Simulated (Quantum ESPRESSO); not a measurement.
# Quadrupole interaction in Cs$_{2}$RbLuCl$_{6}$

```yaml
crystal:
  lattice:
    - [0.00000, 5.73333, 5.73333]
    - [5.73333, 0.00000, 5.73333]
    - [5.73333, 5.73333, 0.00000]
  atoms:
    - { symbol: Cs, position: [0.75000, 0.75000, 0.75000] }
    - { symbol: Cs, position: [0.25000, 0.25000, 0.25000] }
    - { symbol: Rb, position: [0.50000, 0.50000, 0.50000] }
    - { symbol: Lu, position: [0.00000, 0.00000, 0.00000] }
    - { symbol: Cl, position: [0.77459, 0.22541, 0.22541] }
    - { symbol: Cl, position: [0.22541, 0.77459, 0.77459] }
    - { symbol: Cl, position: [0.22541, 0.77459, 0.22541] }
    - { symbol: Cl, position: [0.77459, 0.22541, 0.77459] }
    - { symbol: Cl, position: [0.22541, 0.22541, 0.77459] }
    - { symbol: Cl, position: [0.77459, 0.77459, 0.22541] }
```
The geometry is a computed Materials Project entry, not a measured one. It is Cs2RbLuCl6 in Fm-3m; whether this form has been observed was not checked. Stability against distortions was not tested. Forces on the atoms reach 0.25 eV/Å at this level. The run has no spin polarisation.

Computed: field gradients by a PBE PAW density (pw.x of a modified build of Quantum ESPRESSO, JTH datasets) with the all-electron reconstruction of Petrilli and co-workers, 25 Ha, k-mesh 4×4×4 through Γ.

```csv
site,site symmetry,Vzz (a.u.),η_Q,∣C_Q∣ (MHz)
"Cs (atoms 1, 2)",-43m,0,–,0 (¹³³Cs)
Rb (atom 3),m-3m,0,–,0 (⁸⁵Rb)
Lu (atom 4),m-3m,0,–,0 (¹⁷⁵Lu)
"Cl (atoms 5, 6, 7, 8, 9, 10)",4mm,0.389,0.00,7.48 (³⁵Cl)
```

Quadrupole moments taken as inputs (sizes, barn, from the tables of PySCF and pymatgen): ¹³³Cs 0.00343, ⁸⁵Rb 0.276, ¹⁷⁵Lu 3.49, ³⁵Cl 0.0817.

Principal values are ordered |Vxx| ≤ |Vyy| ≤ |Vzz|, η = (Vxx − Vyy)/Vzz, and C_Q = eQVzz/h is given by its size. Cores are frozen. Against all-electron runs on small test molecules, this scheme's |Vzz| missed by −3 to −9 % on Cl.
